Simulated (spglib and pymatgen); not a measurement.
ScH11(IO3)2 in P-1

Space group P-1 (No. 2); a = 8.318 Å, b = 8.574 Å, c = 9.073 Å, α = 74.62°, β = 66.64°, γ = 78.76°

| atom | site | symmetry | x | y | z |
|---|---|---|---|---|---|
| Sc | 2i | 1 | 0.9543 | 0.3449 | 0.1681 |
| H | 2i | 1 | 0.1018 | 0.3260 | 0.8408 |
| H | 2i | 1 | 0.1689 | 0.8098 | 0.4859 |
| H | 2i | 1 | 0.8387 | 0.0550 | 0.4211 |
| H | 2i | 1 | 0.1256 | 0.5185 | 0.2823 |
| H | 2i | 1 | 0.1205 | 0.3400 | 0.3937 |
| H | 2i | 1 | 0.3147 | 0.2000 | 0.0351 |
| H | 2i | 1 | 0.2155 | 0.0560 | 0.1685 |
| H | 2i | 1 | 0.7884 | 0.1939 | 0.0250 |
| H | 2i | 1 | 0.7794 | 0.0723 | 0.1957 |
| H | 2i | 1 | 0.5986 | 0.5098 | 0.2557 |
| H | 2i | 1 | 0.3443 | 0.5378 | 0.5930 |
| I | 2i | 1 | 0.2527 | 0.1884 | 0.5991 |
| I | 2i | 1 | 0.3524 | 0.7367 | 0.1954 |
| O | 2i | 1 | 0.0493 | 0.4029 | 0.9158 |
| O | 2i | 1 | 0.8886 | 0.1570 | 0.4073 |
| O | 2i | 1 | 0.0687 | 0.4173 | 0.3170 |
| O | 2i | 1 | 0.1999 | 0.1719 | 0.1191 |
| O | 2i | 1 | 0.8268 | 0.1733 | 0.1190 |
| O | 2i | 1 | 0.6691 | 0.4254 | 0.3091 |

Task: How many optical modes are there at Γ, of which symmetry, and which show in IR and Raman spectra?

Result: Point group -1, 40 atoms in the primitive cell, 120 modes. Γ = 60Ag + 60Au. Acoustic: 3Au. IR active: 57Au. Raman active: 60Ag. Silent: none. (Labels as in phonopy's character tables, standard setting.)

Coordinates from mp-1203306 of the Materials Project (computed, not measured). By spglib and pymatgen, symprec 0.01 Å.
